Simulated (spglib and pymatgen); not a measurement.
Film: Ce3(CuSn)4, Immm (No. 71), a = 4.6255 Å, b = 6.9709 Å, c = 14.9701 Å, α = β = γ = 90.00°.

Substrate: MgO, Fm-3m (No. 225), a = b = c = 4.1940 Å, α = β = γ = 90.00°; face (110).

Find a small coincidence cell for low-index faces of Ce3(CuSn)4 on MgO (110), and its misfit.

Several could match; the one computed here: lattice matching after Zur and McGill, cells up to 250 Å², about 3 % in length and 1 % in angle, strain as put on the film; geometry alone, chemistry at the interface ignored.

```json
[
 {"film face": "(100)", "film meshes": "none", "substrate meshes": "–", "area (Å²)": "–", "side 1 (Å)": "–", "side 2 (Å)": "–", "angle (°)": "–", "strain 1 (%)": "–", "strain 2 (%)": "–"},
 {"film face": "(010)", "film meshes": "none", "substrate meshes": "–", "area (Å²)": "–", "side 1 (Å)": "–", "side 2 (Å)": "–", "angle (°)": "–", "strain 1 (%)": "–", "strain 2 (%)": "–"},
 {"film face": "(001)", "film meshes": "none", "substrate meshes": "–", "area (Å²)": "–", "side 1 (Å)": "–", "side 2 (Å)": "–", "angle (°)": "–", "strain 1 (%)": "–", "strain 2 (%)": "–"},
 {"film face": "(110)", "film meshes": "2", "substrate meshes": "10", "area (Å²)": "124.4", "side 1 (Å)": "8.39", "side 2 (Å)": "14.83", "angle (°)": "90.0", "strain 1 (%)": "+0.3", "strain 2 (%)": "-0.9"}
]
```

MgO: Structure: Materials Project mp-1265, relaxed with DFT.

The structure is the DFT-relaxed one (GGA, GGA+U or r2SCAN) of Materials Project entry mp-542881. Worked out with spglib and pymatgen to 0.01 Å.
